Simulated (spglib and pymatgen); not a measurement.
```cif
data_I56Ta24
_chemical_formula_sum 'Ta24 I56'
_space_group_name_H-M_alt 'Cmce'
_space_group_IT_number 64
_space_group_name_Hall '-C 2ac 2'
_cell_length_a 15.25258
_cell_length_b 15.18040
_cell_length_c 12.85871
_cell_angle_alpha 90.000
_cell_angle_beta 90.000
_cell_angle_gamma 90.000
loop_
_atom_site_label
_atom_site_type_symbol
_atom_site_symmetry_multiplicity
_atom_site_Wyckoff_symbol
_atom_site_fract_x
_atom_site_fract_y
_atom_site_fract_z
_atom_site_occupancy
Ta1 Ta 8 f 0.00000 0.39777 0.43037 1
Ta2 Ta 16 g 0.10165 0.05064 0.10417 1
I1 I 8 e 0.25000 0.13375 0.25000 1
I2 I 16 g 0.12275 0.22033 0.01811 1
I3 I 8 d 0.25547 0.00000 0.00000 1
I4 I 8 f 0.00000 0.12776 0.26281 1
I5 I 16 g 0.12221 0.40351 0.26554 1
```

Question: Which lines does a powder of this crystal give with Mo Kα radiation (λ = 0.71073 Å)?

Answer: Simulated powder pattern, Mo Kα, λ = 0.71073 Å (kinematic, ideal powder, no thermal factors, no anomalous dispersion; the 30 strongest lines at most, above 1 %, up to 2θ = 45°):

```
2θ (°)  I/Imax (%)             hkl
------  ----------  --------------
4.94           100           (111)
5.34           4.2           (200)
5.37            13           (020)
12.39          7.6           (421)
12.48           19           (042)
12.69          4.9           (004)
13.56           13           (422)
14.37          4.0           (043)
15.12          5.7           (152)
15.18          3.4           (440)
15.31           36           (423)
15.99          3.2           (351)
16.34          4.0           (115)
16.89          5.2           (532)
17.48          7.0           (424)
17.95          6.3           (443)
18.77          6.1           (063)
19.32          3.9           (171)
19.48          3.4           (623)
19.67          7.0           (461)
19.84          3.3     (026)+(206)
20.10          4.0           (172)
20.92          5.4           (136)
21.48          7.4           (800)
21.96          5.0           (046)
22.59          5.0           (426)
24.15          3.6     (480)+(734)
24.92          5.5           (842)
30.91          4.1           (846)
32.23          3.5  (595)+(10 6 2)
```

Coordinates from mp-23238 of the Materials Project (computed, not measured). By spglib and pymatgen, symprec 0.01 Å.
